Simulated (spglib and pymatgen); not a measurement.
**RbEu$_{2}$I$_{5}$ in P2₁/c**

Space group P2₁/c (No. 14); a = 10.0958 Å, b = 9.0398 Å, c = 14.3320 Å, α = γ = 90.00°, β = 90.26°

```
atom  site  symmetry       x       y       z
----  ----  --------  ------  ------  ------
Rb      4e         1  0.5072  0.4471  0.3314
Eu      4e         1  0.0029  0.4734  0.3197
Eu      4e         1  0.2467  0.4260  0.0061
I       4e         1  0.2270  0.1881  0.2831
I       4e         1  0.2170  0.6633  0.1829
I       4e         1  0.2125  0.0447  0.0025
I       4e         1  0.0422  0.8376  0.4013
I       4e         1  0.5376  0.3248  0.0809
```

Question: Decompose the zone-centre vibrations into irreducible representations and say which are IR or Raman active.

Answer: Point group 2/m, 32 atoms in the primitive cell, 96 modes. Γ = 24Ag + 24Bg + 24Au + 24Bu. Acoustic: Au + 2Bu. IR active: 23Au + 22Bu. Raman active: 24Ag + 24Bg. Silent: none. (Labels as in phonopy's character tables, standard setting.)

Structure: Materials Project mp-29612, relaxed with DFT. By spglib and pymatgen, symprec 0.01 Å.
